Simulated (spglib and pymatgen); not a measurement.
Space group R-3m, hexagonal axes (No. 166); a = b = 3.5680 Å, c = 25.3789 Å, α = β = 90.00°, γ = 120.00°

```json
[
 {"atom": "Ho", "site": "3a", "symmetry": "-3m", "x": "0.0000", "y": "0.0000", "z": "0.0000"},
 {"atom": "Ho", "site": "6c", "symmetry": "3m", "x": "0.0000", "y": "0.0000", "z": "0.2219"}
]
```

### Question
How many optical modes are there at Γ, of which symmetry, and which show in IR and Raman spectra?

### Answer
Point group -3m, 3 atoms in the primitive cell, 9 modes. Γ = A1g + Eg + 2A2u + 2Eu. Acoustic: A2u + Eu. IR active: A2u + Eu. Raman active: A1g + Eg. Silent: none. (Labels as in phonopy's character tables, standard setting.)

### Question
Can this crystal be polar, piezoelectric or chiral, and how many independent tensor components has it?

### Answer
| Item | Value |
|---|---|
| Point group | -3m |
| Centre of inversion | yes |
| Chiral (Sohncke) group | no |
| Spontaneous polarisation | forbidden |
| Dielectric tensor | 2 independent; non-zero ε11, ε22, ε33 |
| Piezoelectric tensor | all zero |
| Elastic tensor | 6 independent; non-zero C11, C12, C13, C14, C22, C23, C24, C33, C44, C55, C56, C66 |

(Cartesian frame: a along x, b in the xy plane; Voigt indices.)

Structure: Materials Project mp-10659, relaxed with DFT. Worked out with spglib and pymatgen to 0.01 Å.
